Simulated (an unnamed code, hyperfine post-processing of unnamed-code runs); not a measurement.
# LiMnP2HO7: isotropic lines and sites in a paramagnetic 7Li spectrum

Calculated values: DFT, r2SCAN, plane-wave PAW, default files (PAW set soft_2), collinear spin, scalar-relativistic (unnamed code), contact and point-dipole shifts scaled to 340 K with Θ = 0 K (a pure Curie law); spin-only moments, above the ordering temperature.

```xyz
24
Lattice="6.3341 0.0000 0.0000 -2.3742 6.0723 0.0000 -0.7856 -1.7226 7.2761" Properties=species:S:1:pos:R:3 pbc="T T T"
Mn    2.4022    3.0362    5.0530
Mn    0.7720    1.3135    2.2231
P    -0.5923    0.1174    6.2813
P     3.7667    4.2324    0.9949
P     3.7583    1.5368    2.2380
P    -0.5841    2.8129    5.0380
O     2.7857    2.0563    6.8519
O     0.3888    2.2936    0.4242
O     4.2829    2.9917    1.8439
O    -1.1085    1.3579    5.4321
O     0.7973   -0.2573    5.6329
O     2.3770    4.6070    1.6432
O     2.7147    1.6622    3.3459
O     0.4595    2.6875    3.9301
O     3.0757    0.9114    1.0430
O     0.0986    3.4381    6.2331
O     4.7289   -0.9736    6.0101
O    -1.5546    5.3233    1.2662
O     5.0364    0.8080    2.6426
O    -1.8621    3.5417    4.6336
Li    2.7370   -0.6767    6.4803
Li    0.4373    5.0262    0.7958
H     2.4859    5.4922    2.1545
H     0.6884   -1.1426    5.1216
```

7Li MAS at 7.05 T (116.7 MHz), 60 kHz, 340 K; contact and dipolar shift alone, no orbital or quadrupolar part; lines under 1.5 % of the strongest are left out. Lines of the NMR spectrum (strongest = 100):

```
position (ppm)  intensity
        -992.6        2.7
        -478.3         23
          36.0        100
         550.3         18
        1064.6        5.2
```

Q: Find the isotropic shifts among the lines and assign them to the Li sites.

Sidebands are spaced by 514 ppm (the spinning rate over the resonance of 116.7 MHz). An isotropic line need not be the tallest: it is the area-weighted centre of its own family of sidebands, and the one that stays put when the rate is changed. Isotropic shifts: 36 ppm for atom 21 and the 1 atom equivalent to it (2 Mn through links of 95° (1), 104° (1) and 129° (1)), reduced anisotropy 803 ppm.

Wall times in the study that this comes from, which may hold more runs than are used here (unnamed code, LiMnP2HO7, 24 atoms, k-mesh 4×4×3), all on 4 threads of Intel Xeon 6975P-C (Granite Rapids), shared host:

| run | level | charge | cutoff | runs | wall time |
| --- | --- | --- | --- | --- | --- |
| relaxation of atoms and fields at the nuclei | r2SCAN, spin-polarised | 0 | 500 eV | 1 | 5.4 min |
| SCF and fields at the nuclei | r2SCAN, spin-polarised | 0 | 500 eV | 2 | 55 to 71 s each |
| SCF and fields at the nuclei | r2SCAN+U, spin-polarised | 0 | 500 eV | 1 | 62 s |
| SCF and fields at the nuclei | PBEsol+U, spin-polarised | 0 | 420 eV | 1 | 27 s |
| SCF and fields at the nuclei (altered settings) | r2SCAN+U, spin-polarised | +1 | 500 eV | 1 | 65 s |

[Logs are printed without paths, hosts, clocks, repeated set-up lines and the standing remarks that a program may print on its own settings, such as how far it seeks lower states.]

[Hosts, paths, dates, database ids (printed as entryN), source tags and the programs' standing remarks are cut or masked in the printed files.]
